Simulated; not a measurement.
## The 1T-GeClBr bilayer (AA) between two gates

How do the bands of the 1T-GeClBr bilayer (AA) follow a displacement field between two gates?

Program: an electronic-structure code. Level of theory: plane-wave DFT, r2SCAN-D4, built-in PAW. Results are calculated unless marked as measured.

### 1. The starting structure

The cell holds 6 atoms: 2 Br, 2 Ge and 2 Cl. Cell: a = 3.164 Å, b = 3.164 Å, c = 48.019 Å, α = 90.0°, β = 90.0°, γ = 120.0°. Regions: layer 1: 1T-GeClBr, 3 atoms (1 Br, 1 Ge and 1 Cl); layer 2: 1T-GeClBr, 3 atoms (1 Br, 1 Ge and 1 Cl). Vacuum lies along c.

### 2. Relaxation

The starting cell is a guess, so the in-plane lattice and the atoms are relaxed first, with the slab cut off from its images along the normal.

The input, input.yaml:

```yaml
crystal:
  lattice:
    - [3.16364, 0.0, 0.0]
    - [-1.58182, 2.7397926084, 0.0]
    - [0.0, 0.0, 48.0189877976]
  atoms:
    - { symbol: Br, position: [0.6666666667, 0.3333333333, 0.4112956334] }
    - { symbol: Ge, position: [0.0, 0.0, 0.442417789] }
    - { symbol: Cl, position: [0.3333333333, 0.6666666667, 0.4672004748] }
    - { symbol: Br, position: [0.6666666667, 0.3333333333, 0.5327995252] }
    - { symbol: Ge, position: [0.0, 0.0, 0.5639216808] }
    - { symbol: Cl, position: [0.3333333333, 0.6666666667, 0.5887043666] }
  periodic: [true, true, false]
kpoints:
  mp_grid: { grid: [12, 12, 1] }
hamiltonian:
  xc: r2scan
  dispersion: d4
scf:
  occupations: { method: fermi_dirac, width: 0.05 }
  convergence: { dr2_threshold: 1.0e-09 }
relax:
  f_tol: 0.004
  max_steps: 90
  cell: {}
output:
  write_potential: true
  write_density: true
  volumetric_format: npy
```

Run with:

```sh
dft run input.yaml --threads 4 --pin off --max-ram 12288MiB --backend cpu --events-out ev --progress --plain --runs-dir out
```

Numbers of over 12 decimals in the logs are rounded to 6 here.

Output:

```text
Warning: relax.cell: scf.convergence.dr2_threshold = 1e-9 eV is looser than the 1.74951133045e-10 eV advised for a relaxation that steers and ends on the stress (1e-10 eV for each atom of the cell: 6, times the square of relax.cell.stress_2d_tol = 0.05 N/m over 18.5 Å (the atoms' height at the walk's start and 5 Å past either face), 2.700e-2 GPa, over a crystal's default 0.05). What an SCF threshold leaves in a stress goes as its square root, and in the free energy as the threshold itself, and one threshold admits the most on a small cell: [figures from the program's tests cut] Set scf.convergence.dr2_threshold to 1.74951133045e-10 eV or tighter. [rest of the remark cut]
Engine: dft, aarch64-unknown-linux-gnu
Pseudopotentials: kind: paw
Pseudopotential: Br, paw, valence charge 7, recommended cutoff 500 eV (meta_gga), Br.paw
Pseudopotential: Ge, paw, valence charge 14, recommended cutoff 500 eV (meta_gga), Ge.paw
Pseudopotential: Cl, paw, valence charge 7, recommended cutoff 500 eV (meta_gga), Cl.paw
Functional definition: r2SCAN
  parameter k0 = 0.174
  parameter k1 = 0.065
  parameter a1 = 4.9479
  exchange = r2scan_x(k0 = k0, k1 = k1, a1 = a1)
  correlation = r2scan_c
Crystal: 6 atoms, lattice volume = 416.215 Å³
Basis set: ecut = 500 eV, 10483 PW (Γ), exchange–correlation on 96×96×1440 points (64 copies of the dense FFT grid, shifted against one another)
Bands: 34, of which v1, the nominal top of the filled ones, is band 28 counted from 1 (27 counted from 0)
Symmetry: 6 space group operations
Space group: P3m1 (ITA 156), of the structure as read, at distance tolerance 7.5e-5 Å
k-points: 19 of 144 (time reversal used)
Non-local potential: Br, projectors of the file, l = 0: 2, l = 1: 2, l = 2: 2
Non-local potential: Ge, projectors of the file, l = 0: 2, l = 1: 2, l = 2: 3, l = 3: 1
Non-local potential: Cl, projectors of the file, l = 0: 2, l = 1: 2, l = 2: 2
PAW form: soft (Blöchl's): semilocal exchange-correlation on the pseudo side does not see the compensation charge
PAW frozen core: Br, regenerated for the run's functional (the file was generated under x = pbe(κ = 0.804, μ = 0.219515), c = pbe(β = 0.066725))
PAW frozen core: Ge, regenerated for the run's functional (the file was generated under x = pbe(κ = 0.804, μ = 0.219515), c = pbe(β = 0.066725))
PAW frozen core: Cl, regenerated for the run's functional (the file was generated under x = pbe(κ = 0.804, μ = 0.219515), c = pbe(β = 0.066725))
PAW one-centre angular grid: Br, 302 points (default); XC on 160 Gauss nodes
PAW one-centre angular grid: Ge, 590 points (default); XC on 160 Gauss nodes
PAW one-centre angular grid: Cl, 302 points (default); XC on 160 Gauss nodes
Initial density: superposition of atomic densities (neutral atoms: chi_scale 0, normalization atom), corrected by the library's trained network
Initial wavefunctions: pseudopotential atomic-orbital guess
Functional: x = r2scan, c = r2scan; τ floored in thin density (d = 2e-4 eV/Å³)
SCF iter   1: F=—  HF=-16352.163236 eV  |F-HF|=—  |Δ(HF+E_count)|=         —  Δρ=3.76e-3  dr2=1.08e-1  dr2_τ=7.96e-2  ethr=1.77e-3  ⟨swp⟩=17.8  Hψ=5790  notcnv=0
preconditioner: auto → Resta (q_TF=auto, 1.953 Å⁻¹)  ε∞=1.8  [insulator: Δε(μ)=0.941 eV  Ē_g=11.589 eV  σ=0.050 eV  W_gap=1.00  n_scr=28 (ndim 8)  ℏωp=10.2 eV  f_vac=0.746  D(μ)=0.00/eV (n_scr^D=0)  ε∞_Penn≈1.8  vacuum switching on, ρ_ref=9.7e-3 e/Å³]
SCF iter   2: F=—  HF=-16352.419863 eV  |F-HF|=—  |Δ(HF+E_count)|=   2.57e-1  Δρ=2.75e-3  dr2=2.01e-1  dr2_τ=1.91e-3  ethr=1.94e-4  ⟨swp⟩=4.9  Hψ=1824  notcnv=0  defer=14
SCF iter   3: F=—  HF=-16352.406796 eV  |F-HF|=—  |Δ(HF+E_count)|=   1.31e-2  Δρ=1.91e-3  dr2=5.56e-2  dr2_τ=8.85e-4  ethr=1.94e-4  ⟨swp⟩=4.7  Hψ=1837  notcnv=0  defer=12
SCF iter   4: F=—  HF=-16352.404578 eV  |F-HF|=—  |Δ(HF+E_count)|=   2.22e-3  Δρ=1.06e-3  dr2=6.79e-3  dr2_τ=7.32e-5  ethr=9.93e-5  ⟨swp⟩=2.8  Hψ=983  notcnv=0  defer=13
SCF iter   5: F=—  HF=-16352.406645 eV  |F-HF|=—  |Δ(HF+E_count)|=   2.07e-3  Δρ=2.77e-4  dr2=1.07e-3  dr2_τ=2.02e-5  ethr=1.21e-5  ⟨swp⟩=3.6  Hψ=1472  notcnv=0  defer=14
SCF iter   6: F=—  HF=-16352.406692 eV  |F-HF|=—  |Δ(HF+E_count)|=   4.69e-5  Δρ=1.35e-4  dr2=4.48e-4  dr2_τ=7.68e-6  ethr=1.90e-6  ⟨swp⟩=3.4  Hψ=1189  notcnv=0  defer=12
SCF iter   7: F=—  HF=-16352.406654 eV  |F-HF|=—  |Δ(HF+E_count)|=   3.78e-5  Δρ=5.59e-5  dr2=4.26e-5  dr2_τ=4.52e-7  ethr=7.99e-7  ⟨swp⟩=2.5  Hψ=1039  notcnv=0  defer=12
SCF iter   8: F=—  HF=-16352.406658 eV  |F-HF|=—  |Δ(HF+E_count)|=   4.09e-6  Δρ=1.92e-5  dr2=3.54e-6  dr2_τ=5.96e-8  ethr=7.60e-8  ⟨swp⟩=2.9  Hψ=1113  notcnv=0  defer=12
SCF iter   9: F=—  HF=-16352.406574 eV  |F-HF|=—  |Δ(HF+E_count)|=   8.41e-5  Δρ=4.62e-6  dr2=1.61e-7  dr2_τ=4.04e-9  ethr=6.32e-9  ⟨swp⟩=3.5  Hψ=1335  notcnv=0  defer=12
SCF iter  10: F=—  HF=-16352.406574 eV  |F-HF|=—  |Δ(HF+E_count)|=   1.34e-7  Δρ=1.49e-6  dr2=1.21e-8  dr2_τ=6.95e-10  ethr=2.88e-10  ⟨swp⟩=3.0  Hψ=1348  notcnv=0  defer=12
SCF iter  11: F=-16352.406574 eV  HF=-16352.406574 eV  |F-HF|=2.70e-9  |Δ(HF+E_count)|=   2.43e-8  Δρ=5.02e-7  dr2=9.40e-10  dr2_τ=6.22e-11  ethr=1.79e-12  ⟨swp⟩=11.6  Hψ=6867  notcnv=0
SCF 1 converged in 11 iterations: F = -16352.406574 eV  dr2 = 9.40e-10
  greatest PAW one-centre occupation: 0.999 electrons in one spin orbital (limit 2), on the Ge atom at site 4 (counted from 0), in its partial waves of l = 2
relax step   1: F+E_penalty+E_count = -16352.40657415 eV  Δ(F+E_penalty+E_count) = +0.000e0 eV  max|allowed force component| = 6.911e0 eV/Å  Δτ_max = 0.0000 Å  P = +86.338 N/m  Ω = 416.215 Å³  fix = [c, alpha, beta]  reactions: c +0.000 N/m  (11 SCF iters, accepted)
Crystal: 6 atoms, lattice volume = 457.440 Å³
Basis set: ecut = 500 eV, 11443 PW (Γ), exchange–correlation on 96×96×1440 points (64 copies of the dense FFT grid, shifted against one another)
Initial density: handed on by an earlier stage of this run
Initial wavefunctions: those handed on with the density
iter 1 solved again at ethr=1.47e-3 eV; its pass at ethr=3.10e-3 eV (dr2=8.21e-1 eV) is discarded
SCF iter   1: F=—  HF=-16358.467359 eV  |F-HF|=—  |Δ(HF+E_count)|=         —  Δρ=7.37e-3  dr2=8.31e-1  dr2_τ=1.61e0  ethr=1.47e-3  ⟨swp⟩=1.3  Hψ=4909  notcnv=0
preconditioner: auto → Resta (q_TF=auto, 1.923 Å⁻¹)  ε∞=1.8  [insulator: Δε(μ)=2.187 eV  Ē_g=11.981 eV  σ=0.050 eV  W_gap=1.00  n_scr=28 (ndim 8)  ℏωp=10.4 eV  f_vac=0.739  D(μ)=0.00/eV (n_scr^D=0)  ε∞_Penn≈1.8  vacuum switching on, ρ_ref=1.0e-2 e/Å³]
[...]
relax step   9: F+E_penalty+E_count = -16363.00365352 eV  Δ(F+E_penalty+E_count) = -1.498e-4 eV  max|allowed force component| = 5.465e-3 eV/Å  Δτ_max = 0.0107 Å  P = +0.001 N/m  Ω = 640.006 Å³  energy of the carried Pulay correction = -1.158e-2 eV  fix = [c, alpha, beta]  reactions: c +0.000 N/m  (10 SCF iters, accepted)
relax step  10: F+E_penalty+E_count = -16363.00367246 eV  Δ(F+E_penalty+E_count) = -1.894e-5 eV  max|allowed force component| = 3.454e-4 eV/Å  Δτ_max = 0.0054 Å  P = +0.001 N/m  Ω = 639.946 Å³  energy of the carried Pulay correction = -1.158e-2 eV  fix = [c, alpha, beta]  reactions: c +0.000 N/m  (9 SCF iters, accepted)
relax step  11: F+E_penalty+E_count = -16363.03466909 eV  Δ(F+E_penalty+E_count) = -3.100e-2 eV  max|allowed force component| = 9.781e-4 eV/Å  Δτ_max = 0.0000 Å  P = +0.528 N/m  Ω = 639.946 Å³  fix = [c, alpha, beta]  reactions: c +0.000 N/m  stress off target by 5.28e-1 N/m on what of the cell is left free  SCF on the basis re-selected at this cell (its energy is not comparable with the rows above)  (9 SCF iters)
relax step  12: F+E_penalty+E_count = -16363.03784321 eV  Δ(F+E_penalty+E_count) = -3.174e-3 eV  max|allowed force component| = 3.422e-3 eV/Å  Δτ_max = 0.0242 Å  P = +0.160 N/m  Ω = 647.777 Å³  energy of the carried Pulay correction = -3.184e-4 eV  fix = [c, alpha, beta]  reactions: c +0.000 N/m  (10 SCF iters, accepted)
relax step  13: F+E_penalty+E_count = -16363.03789666 eV  Δ(F+E_penalty+E_count) = -5.344e-5 eV  max|allowed force component| = 3.886e-3 eV/Å  Δτ_max = 0.0113 Å  P = -0.094 N/m  Ω = 652.747 Å³  energy of the carried Pulay correction = -5.199e-4 eV  fix = [c, alpha, beta]  reactions: c -0.000 N/m  (9 SCF iters, accepted)
relax step  14: F+E_penalty+E_count = -16363.03805340 eV  Δ(F+E_penalty+E_count) = -1.567e-4 eV  max|allowed force component| = 1.149e-3 eV/Å  Δτ_max = 0.0018 Å  P = +0.004 N/m  Ω = 651.123 Å³  energy of the carried Pulay correction = -4.541e-4 eV  fix = [c, alpha, beta]  reactions: c +0.000 N/m  (9 SCF iters, accepted)
iter 1 solved again at ethr=1.11e-6 eV; its pass at ethr=3.10e-3 eV (dr2=6.21e-4 eV) is discarded
SCF iter   1: F=—  HF=-16363.038146 eV  |F-HF|=—  |Δ(HF+E_count)|=         —  Δρ=2.89e-5  dr2=1.66e-7  dr2_τ=2.80e-7  ethr=1.11e-6  ⟨swp⟩=5.4  Hψ=6489  notcnv=0
eigensolver tolerance schedule: the retry pair's looser diagonalisation over-reported the residual by 3748.01 of it (diagonalisation noise at an unbounded share of the residual, at the tolerance the schedule requests for it); recorded, not acted on — ethr = c·dr2/N_el stays at c = 1.0e-1
preconditioner: auto → Resta (q_TF=auto, 1.813 Å⁻¹)  ε∞=1.8  [insulator: Δε(μ)=2.601 eV  Ē_g=9.922 eV  σ=0.050 eV  W_gap=1.00  n_scr=26 (ndim 8)  ℏωp=8.7 eV  f_vac=0.735  D(μ)=0.00/eV (n_scr^D=0)  ε∞_Penn≈1.8  vacuum switching on, ρ_ref=7.1e-3 e/Å³]
SCF iter   2: F=—  HF=-16363.038275 eV  |F-HF|=—  |Δ(HF+E_count)|=   1.29e-4  Δρ=1.46e-5  dr2=6.11e-8  dr2_τ=1.13e-6  ethr=2.96e-10  ⟨swp⟩=5.1  Hψ=2365  notcnv=0
SCF iter   3: F=—  HF=-16363.038488 eV  |F-HF|=—  |Δ(HF+E_count)|=   2.12e-4  Δρ=4.22e-6  dr2=5.24e-8  dr2_τ=3.33e-8  ethr=1.09e-10  ⟨swp⟩=3.6  Hψ=1496  notcnv=0
SCF iter   4: F=—  HF=-16363.038512 eV  |F-HF|=—  |Δ(HF+E_count)|=   2.41e-5  Δρ=1.65e-6  dr2=1.72e-8  dr2_τ=4.62e-9  ethr=9.36e-11  ⟨swp⟩=3.0  Hψ=1189  notcnv=0
SCF iter   5: F=-16363.038520 eV  HF=-16363.038519 eV  |F-HF|=6.95e-7  |Δ(HF+E_count)|=   7.41e-6  Δρ=5.25e-7  dr2=8.63e-10  dr2_τ=3.59e-10  ethr=1.79e-12  ⟨swp⟩=11.8  Hψ=5885  notcnv=0
SCF 15 converged in 5 iterations: F = -16363.038520 eV  dr2 = 8.63e-10
relax step  15: F+E_penalty+E_count = -16363.03851979 eV  Δ(F+E_penalty+E_count) = -4.664e-4 eV  max|allowed force component| = 1.184e-3 eV/Å  Δτ_max = 0.0000 Å  P = +0.005 N/m  Ω = 651.123 Å³  fix = [c, alpha, beta]  reactions: c +0.000 N/m  stress off target by 5.29e-3 N/m on what of the cell is left free  SCF on the basis re-selected at this cell (its energy is not comparable with the rows above)  (5 SCF iters)
basis re-selected at this cell: Δ(F+E_penalty+E_count) = -4.664e-4 eV, ΔP = +0.002 N/m vs the last step (what re-selecting the basis moved, of the pressure what is left beyond the Pulay correction that the steps carried, after the strain that the cell walked since its last selection, with what the two solves' SCF thresholds leave and, on support functions, any second-order correction that the steps lacked; it is no m [...]
WARN: The output density's exchange-correlation potential varies sharply where the density is thin. Do not read a vacuum level from v_tot or v_xc, or from such a field of the output density. On a cell that repeats whose density bears no net charge and no dipole along the vacuum's axis use v_es (v_loc + v_h of the components); under efield.dipole_correction with no amplitude use v_es + v_field, which holds any externa [...]
SCF converged after 5 iterations
Free energy (F): -16363.038520 eV
Harris-Foulkes:  -16363.038519 eV  (|F-HF|=6.95e-7)
Internal energy: -16363.038520 eV  (E = F + TS)
E sigma→0 (E₀):  -16363.038520 eV
Fermi energy:    -5.491733 eV
--- Per-component energies (eV) ---
  E_band       = -1079.552030
  E_kinetic    = 801.392937
  E_local      = -177973.373612  (includes V_loc(G=0)·N_el)
  E_nonlocal   = 1021.129614
  E_hartree    = 88148.842646
  E_xc         = -843.924204
  E_vxc        = -629.467669  (∫ρ·V_xc dr)
  E_paw        = -9924.358035  (= ΣΔE_a)
  E_vpaw       = -630.821386  (= ΣTr[D̂ρ^β])
  E_aug_tail   = 0.000102  (compensation charges beyond the density's cutoff)
  E_vtau       = 33.896026  (kinetic-family band-sum trace: ∫τ·v_τ [+ j·A + Jᵃ·Aᵃ] dr)
  E_ewald      = 82410.460852
  E_disp       = -0.448087  (pairwise vdW)
  E_core_change = -2.760733  (= ΣΔE_core)
  E_smearing   = -0.000000  (= −TS)
  E_closure    = 0.000000  (closes the sum)
  Σ components = -16363.038520   (vs F -16363.038520, Δ=0.00e0)
--- Forces (eV/Å), atoms counted from 1 ---
  atom   1  Br    -0.00000000     0.00000000    -0.00050515
  atom   2  Ge    -0.00000000     0.00000000    -0.00048342
  atom   3  Cl     0.00000000    -0.00000000     0.00099811
  atom   4  Br     0.00000000     0.00000000    -0.00026750
  atom   5  Ge     0.00000000     0.00000000    -0.00092242
  atom   6  Cl    -0.00000000    -0.00000000     0.00118488
  max |Σ_I F_I| component: 4.50e-6 eV/Å
--- 2D stress c σ (N/m, compression-positive) ---
        0.005291       0.000000       0.000000
        0.000000       0.005291      -0.000000
        0.000000      -0.000000       0.000000
  P = ½ c Tr σ = 0.0053 N/m
--- Band table (eV; the first three rows and the last of 19) ---
  k-point 0: bands = [... 24 lower, -8.1320, -8.1320, -7.7581, -7.1817, -4.2777, -3.9613, -3.0794, -3.0794, ... 2 higher]
  k-point 1: bands = [... 24 lower, -8.3503, -8.1486, -7.4800, -7.0690, -4.0458, -3.7403, -3.1145, -3.0022, ... 2 higher]
  k-point 2: bands = [... 24 lower, -8.4711, -8.1992, -7.2357, -6.9301, -3.7037, -3.3825, -2.9819, -2.8100, ... 2 higher]
  k-point 18: bands = [... 24 lower, -8.6694, -8.5530, -7.2336, -6.8790, -2.6037, -2.3907, -2.1552, -1.9738, ... 2 higher]
--- Relaxed structure (13 steps of the walk, 13 accepted, 2 SCFs on fresh bases) ---
  F+E_penalty+E_count = -16363.03851979 eV   max|allowed force component| = 1.184e-3 eV/Å   (the final SCF, on the basis selected at the relaxed cell)
  cell:  # Å, volume = 651.1232 Å³
    - [3.956943, 0, 0]
    - [-1.978471, 3.426813, 0]
    - [0, 0, 48.0189877976]
  atoms:
    - { symbol: Br, position: [0.666667, 0.333333, 0.403631] }
    - { symbol: Ge, position: [-1.404274745809198e-18, -2.8085494916183897e-18, 0.438088] }
    - { symbol: Cl, position: [0.333333, 0.666667, 0.468145] }
    - { symbol: Br, position: [0.666667, 0.333333, 0.532510] }
    - { symbol: Ge, position: [9.764959176532333e-19, 1.9529918353064666e-18, 0.566933] }
    - { symbol: Cl, position: [0.333333, 0.666667, 0.597033] }
```

Run time: 5.4 min. Hardware: 4 threads of Arm Neoverse V1, shared host; peak memory 2.2 GiB.

Relaxation path:

```
step  energy less that of the first step (eV)  largest force component (eV/Å)  volume (Å³)
   1                                   0.0000                          6.9110       416.22
   2                                  -6.5568                          3.6821       457.44
   3                                  -9.1195                          1.3527       499.59
   4                                 -10.0887                          0.4736       545.48
   5                                 -10.4878                          0.0739       591.86
   6                                 -10.5772                          0.2395       642.53
   7                                 -10.5948                          0.0444       641.33
   8                                 -10.5969                          0.0285       639.77
   9                                 -10.5971                          0.0055       640.01
  10                                 -10.5971                          0.0003       639.95
 11*                                 -10.6281                          0.0010       639.95
  12                                 -10.6313                          0.0034       647.78
  13                                 -10.6313                          0.0039       652.75
  14                                 -10.6315                          0.0011       651.12
 15*                                 -10.6319                          0.0012       651.12
```

Relaxation steps marked * repeat the geometry before them on a plane-wave basis chosen anew for their cell, so energy and pressure can jump there.

The run keeps the 6 symmetry operations that it works with, so distortions that break them were not tested.

```
cell as run  before  after   change
      a (Å)   3.164  3.957  +25.1 %
      b (Å)   3.164  3.957  +25.1 %
```

The atoms that moved most (Å, along periodic axes as changes of fractional coordinates times the final cell, across vacuum about the mean position):

```
atom     dx     dy      dz  length
 Cl6  0.000  0.000   0.400   0.400
 Br1  0.000  0.000  -0.368   0.368
 Ge2  0.000  0.000  -0.208   0.208
 Ge5  0.000  0.000   0.145   0.145
 Cl3  0.000  0.000   0.045   0.045
 Br4  0.000  0.000  -0.014   0.014
```

Final coordinates:

```xyz
6
Lattice="3.9569 0.0000 0.0000 -1.9785 3.4268 0.0000 0.0000 0.0000 48.0190" Properties=species:S:1:pos:R:3
Br    1.9785    1.1423   19.3819
Ge    0.0000    0.0000   21.0365
Cl    0.0000    2.2845   22.4798
Br    1.9785    1.1423   25.5706
Ge    0.0000    0.0000   27.2235
Cl    0.0000    2.2845   28.6689
```

This step gave:

```
gap on the k-mesh : 2.601 eV
```

The lattice constant a goes from 3.164 to 3.957 Å.

(Part 1 of 3 ends here.)

[Logs are printed without paths, hosts, clocks, repeated set-up lines and the standing remarks that a program may print on its own settings, such as how far it seeks lower states.]

[Hosts, paths, dates, database ids (printed as entryN), source tags and the programs' standing remarks are cut or masked in the printed files.]

[Maps of the electrostatic potential energy from the program leave out the sawtooth potential of an applied field or a dipole correction, so their vacuum need not be flat; planar profiles and work functions include it.]
